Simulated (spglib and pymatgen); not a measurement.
# ErSiNi in Pnma

Space group Pnma (No. 62); a = 6.759 Å, b = 4.112 Å, c = 7.086 Å, α = 90.00°, β = 90.00°, γ = 90.00°

```json
[
 {"atom": "Er", "site": "4c", "symmetry": ".m.", "x": "0.0088", "y": "0.7500", "z": "0.2971"},
 {"atom": "Si", "site": "4c", "symmetry": ".m.", "x": "0.3068", "y": "0.2500", "z": "0.4113"},
 {"atom": "Ni", "site": "4c", "symmetry": ".m.", "x": "0.1864", "y": "0.2500", "z": "0.0810"}
]
```

Task: What layers does a cut along (010) meet, and what is the surface unit cell?

Result: Surface mesh 6.759 Å × 7.086 Å, angle 90.0°, area 47.89 Å². The stacking repeats (up to a lateral shift) every 4.112 Å. Layers (atoms within 0.1 Å grouped), per mesh:

```tsv
layer	height (Å)	atoms	gap to next (Å)
1	0.00	Er2 Ni2 Si2	2.06
2	2.06	Er2 Ni2 Si2	2.06
```

Structure: Materials Project mp-1213005, relaxed with DFT. By spglib and pymatgen, symprec 0.01 Å.
